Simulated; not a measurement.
Step by step: formation energy of C3N4 (P-43m) from the elements

Consider the formation energy of C3N4 (P-43m) from the elements. Reaction: 3 C (graphite) + 2 N2 (gas) → C3N4 (P-43m). Negative: the products are lower in energy. The value is per atom of the solid.

C3N4 (P-43m), 7 atoms in the cell; this is a structure built by hand that this text hasn't matched to a measured one. Conventional cell: a = b = c = 3.440 Å, α = β = γ = 90.00°.

The program with PAW potentials; structures come from PBE+D3(BJ) relaxations, nuclei static, no net charge. The program runs with its default PAW set. Other levels take these structures. The lattices are those relaxed with PBE+D3(BJ), so at other levels the solids can be strained, which adds to the spread.

Total energies of the cells in eV, at zero smearing width. They compare only within one column; the weights balance every element.

```
cell          atoms  weight    r2SCAN+D4         RPBE
------------  -----  ------  -----------  -----------
C3N4 (P-43m)      7    +4/3  -2290.16528  -2293.20353
C (graphite)      4      −1  -1006.96431  -1008.87576
N2 (gas)          2    −8/3   -769.62015   -771.50821
```

r2SCAN+D4: 4/3 × (-2290.16528) − (-1006.96431) − 8/3 × (-769.62015) = 5.731 eV; dividing by 9.3333 atoms gives 0.61 eV/atom.

RPBE: 4/3 × (-2293.20353) − (-1008.87576) − 8/3 × (-771.50821) = 8.626 eV; dividing by 9.3333 atoms gives 0.92 eV/atom.

What follows from the r2SCAN+D4 value: A formula unit of C3N4 has 7 atoms, so it forms with 0.6140 × 7 = 4.298 eV, or 414.7 kJ/mol at 96.485 kJ/mol per eV.
